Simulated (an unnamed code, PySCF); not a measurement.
Gas-phase reaction in SMILES: COB(F)F [difluoro(methoxy)borane] → [O]B(F)F + [CH3] (CH3) (the C-O bond at the site shown breaks; other sites are not compared here)
Geometries: B3LYP-D3(BJ)/def2-TZVP minima from the unnamed code, one conformer each, not searched for the lowest. Frequencies are from the unnamed code or PySCF.
Geometry of the first species:
SMILES: COB(F)F
```xyz
8

B      0.5203     0.0419    -0.1057
F      0.6107    -1.2756    -0.2944
F      1.6246     0.7613    -0.2492
O     -0.6252     0.6558     0.2181
C     -1.8617    -0.0378     0.3927
H     -2.2224     0.1546     1.4024
H     -2.5803     0.3556    -0.3254
H     -1.7443    -1.1109     0.2434
```

Quantity: bond dissociation energy (enthalpy at 298 K, with B3LYP-D3(BJ) rigid-rotor harmonic-oscillator terms), in kcal/mol. Cores are frozen in the correlated levels unless marked. Open shells are spin-unrestricted. Spin-orbit coupling is left out. Non-relativistic. Basis-set limits of correlation are two-point, X^-3; Hartree-Fock from the larger set.

CCSD(T)/CBS(cc-pVTZ,cc-pVQZ) (unnamed code) gives 96.6 kcal/mol.

Question: Another calculation gave 92.0 kcal/mol. Which level was it?
(A) PBE0/def2-TZVPD (unnamed code)
(B) SVWN5/def2-TZVPD (unnamed code)
(C) TPSSh/def2-TZVPD (PySCF)
(D) M06-2X/def2-TZVPD (PySCF)

Answer: A, PBE0/def2-TZVPD (unnamed code). The others give 88.0 (TPSSh), 98.0 (M06-2X), 117.3 (SVWN5) kcal/mol.
